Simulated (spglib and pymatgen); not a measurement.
Space group Pnma (No. 62); a = 7.507 Å, b = 14.609 Å, c = 7.580 Å, α = β = γ = 90.00°

| atom | site | symmetry | x | y | z |
|---|---|---|---|---|---|
| Y | 4c | .m. | 0.1818 | 0.2500 | 0.5118 |
| Y | 8d | 1 | 0.3438 | 0.1218 | 0.1679 |
| Y | 8d | 1 | 0.0017 | 0.5935 | 0.1805 |
| Pt | 4c | .m. | 0.1865 | 0.7500 | 0.3599 |
| Pt | 4c | .m. | 0.0482 | 0.2500 | 0.1120 |
| Pt | 8d | 1 | 0.1828 | 0.0416 | 0.4682 |

Problem. What layers does a cut along (100) meet, and what is the surface unit cell?

Solution. Surface mesh 7.580 Å × 14.609 Å, angle 90.0°, area 110.73 Å². The stacking repeats (up to a lateral shift) every 7.507 Å. Layers (atoms within 0.1 Å grouped), per mesh:

```json
[
 {"layer": "1", "height (Å)": "0.02", "atoms": "Pt3 Y", "gap to next (Å)": "0.20"},
 {"layer": "2", "height (Å)": "0.23", "atoms": "Y2", "gap to next (Å)": "0.81"},
 {"layer": "3", "height (Å)": "1.04", "atoms": "Pt", "gap to next (Å)": "0.36"},
 {"layer": "4", "height (Å)": "1.40", "atoms": "Y4", "gap to next (Å)": "0.36"},
 {"layer": "5", "height (Å)": "1.76", "atoms": "Pt", "gap to next (Å)": "0.81"},
 {"layer": "6", "height (Å)": "2.57", "atoms": "Y2", "gap to next (Å)": "0.20"},
 {"layer": "7", "height (Å)": "2.78", "atoms": "Y Pt3", "gap to next (Å)": "1.00"},
 {"layer": "8", "height (Å)": "3.78", "atoms": "Pt3 Y", "gap to next (Å)": "0.20"},
 {"layer": "9", "height (Å)": "3.98", "atoms": "Y2", "gap to next (Å)": "0.81"},
 {"layer": "10", "height (Å)": "4.79", "atoms": "Pt", "gap to next (Å)": "0.36"},
 {"layer": "11", "height (Å)": "5.15", "atoms": "Y4", "gap to next (Å)": "0.36"},
 {"layer": "12", "height (Å)": "5.52", "atoms": "Pt", "gap to next (Å)": "0.81"},
 {"layer": "13", "height (Å)": "6.33", "atoms": "Y2", "gap to next (Å)": "0.20"},
 {"layer": "14", "height (Å)": "6.53", "atoms": "Y Pt3", "gap to next (Å)": "1.00"}
]
```

Structure: Materials Project mp-12175, relaxed with DFT. Analysis: spglib and pymatgen, 0.01 Å.
